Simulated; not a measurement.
Worked example: relaxation of cell and atoms of CdSe (F-43m, 2 atoms in the cell).

Computed with LDA (PW92), default PAW files made with PBE (plane waves).

The change in words: atoms on their sites; basis.ecutwfc: 420 eV → 505 eV; relax: default → cell and atoms. Reference geometry:
```
CELL_PARAMETERS angstrom
      0.00000     3.04013     3.04013
      3.04013     0.00000     3.04013
      3.04013     3.04013     0.00000
ATOMIC_POSITIONS crystal
  Cd 0.00475 0.00475 0.00475
  Se 0.25000 0.25000 0.25000
```

Reference input (self-consistent single point, DFT, LDA (PW92), plane waves, default PAW files made with PBE): basis.ecutwfc = 420 eV; kpoints.mp_grid.grid = 7 7 7; hamiltonian.xc = lda; hamiltonian.pseudopotentials = {kind: paw} (the program's default PAW files); scf.occupations.method = fermi_dirac; scf.occupations.width = 0.01 eV. This run's input differs from it in these lines:

Input for the program:
```diff
@@ -6,6 +6,6 @@
   atoms:
-    - { symbol: Cd, position_ang: [0.02886903, 0.02886903, 0.02886903] }
+    - { symbol: Cd, position_ang: [0.00000000, 0.00000000, 0.00000000] }
     - { symbol: Se, position_ang: [1.52006250, 1.52006250, 1.52006250] }
 basis:
-  ecutwfc: 420.0
+  ecutwfc: 505.0
 kpoints:
@@ -21,2 +21,4 @@
     width: 0.01
+relax:
+  cell: {}
 output:
```

The program printed (abridged):

```
   [... SCF lines of the steps left out ...]
relax step   1: F+E_penalty+E_count = -13502.22492924 eV  Δ(F+E_penalty+E_count) = +0.000e0 eV  max|allowed force component| = 1.087e-16 eV/Å  Δτ_max = 0.0000 Å  P = -1.919 GPa  Ω = 56.196 Å³  (6 SCF iters, dr2 threshold 1.00e-7 eV, accepted)
relax step   2: F+E_penalty+E_count = -13502.23617462 eV  Δ(F+E_penalty+E_count) = -1.125e-2 eV  max|allowed force component| = 3.701e-17 eV/Å  Δτ_max = 0.0000 Å  P = +0.652 GPa  Ω = 53.618 Å³  energy of the carried Pulay correction = +1.209e-4 eV  [...]
relax step   3: F+E_penalty+E_count = -13502.23732730 eV  Δ(F+E_penalty+E_count) = -1.153e-3 eV  max|allowed force component| = 3.296e-17 eV/Å  Δτ_max = 0.0000 Å  P = -0.043 GPa  Ω = 54.249 Å³  energy of the carried Pulay correction = +9.081e-5 eV  [...]
relax step   4: F+E_penalty+E_count = -13502.23724916 eV  Δ(F+E_penalty+E_count) = +7.814e-5 eV  max|allowed force component| = 4.106e-17 eV/Å  Δτ_max = 0.0000 Å  P = -0.044 GPa  Ω = 54.249 Å³  stress off target by 4.39e-2 GPa  SCF on the basis [...]
basis re-selected at this cell: Δ(F+E_penalty+E_count) = +7.814e-5 eV, ΔP = -0.001 GPa vs the last step
the relaxation is at rest under the 24 symmetry operations that the run kept from its start: a minimum is not shown …
Stability not checked: this state was not tested for a lower state beside it, because too few of the mixer's solves of this state at the end of the SCF gave a …
Free energy (F): -13502.237249 eV
Internal energy: -13502.237249 eV  (E = F + TS)
   [... lines left out ...]
Fermi energy:    7.899671 eV
   [... lines left out ...]
  cell:  # Å, volume = 54.2493 Å³
    - [1.7833802115134564e-33, 3.004608730438055, 3.004608730438055]
    - [3.004608730438055, 6.522076202106356e-33, 3.004608730438055]
    - [3.004608730438055, 3.004608730438055, 5.961585278487841e-33]
  atoms:
    - { symbol: Cd, position: [-2.692390037793101e-34, -2.639598076267744e-35, 5.226404191010137e-34] }
    - { symbol: Se, position: [0.24999999999999997, 0.24999999999999997, 0.24999999999999997] }
```

The run converged. 

Summary of the result:
- Free energy E − TS (on the zero of these files) = -13502.2372 eV
- Top of the valence band (on the code's own zero) = 7.69 eV
- Gap on the k-point mesh = 0.40 eV
- Pressure = -0.04 GPa
- Final cell = a = 4.249 Å, b = 4.249 Å, c = 4.249 Å, α = 60.00°, β = 60.00°, γ = 60.00°
- Final volume per atom = 27.12 Å³
- Relaxation steps = 4

The starting cell has typed, rounded lattice constants, without a prior relaxation at this level. Its lattice was rescaled by up to half a per cent. The relaxation keeps the symmetry of its start, so its end need not be a minimum. The program's pressure includes its estimate of the finite-basis (Pulay) stress.
